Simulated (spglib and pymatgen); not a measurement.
## CsEuCl$_{3}$: one structure

Space group Pnma (No. 62); a = 7.9642 Å, b = 11.2114 Å, c = 7.8479 Å, α = β = γ = 90.00°

| atom | site | symmetry | x | y | z |
|---|---|---|---|---|---|
| Cs | 4c | .m. | 0.4559 | 0.2500 | 0.0102 |
| Eu | 4a | -1 | 0.0000 | 0.0000 | 0.0000 |
| Cl | 8d | 1 | 0.2121 | 0.0331 | 0.2889 |
| Cl | 4c | .m. | 0.0103 | 0.2500 | 0.9373 |

List the spots of the zero-order Laue zone for the beam along [011].

one of each Friedel pair, out to 0.50 1/Å (kinematic intensities, thin crystal, no double diffraction; above 0.5 % of the strongest):

```tsv
hkl	g (1/Å)	d (Å)	I (%)
1 1 -1	0.200	5.003	3.7
1 -1 1	0.200	5.003	3.7
200	0.251	3.982	100
2 1 -1	0.295	3.385	2.5
2 -1 1	0.295	3.385	2.5
0 2 -2	0.311	3.215	34
1 2 -2	0.335	2.981	4.4
1 -2 2	0.335	2.981	4.4
2 2 -2	0.400	2.501	5.4
2 -2 2	0.400	2.501	5.4
3 1 -1	0.408	2.454	16
3 -1 1	0.408	2.454	16
3 2 -2	0.489	2.047	1.0
3 -2 2	0.489	2.047	1.0
400	0.502	1.991	88
```

The structure is the DFT-relaxed one (GGA, GGA+U or r2SCAN) of Materials Project entry mp-1213256. By spglib and pymatgen, symprec 0.01 Å.
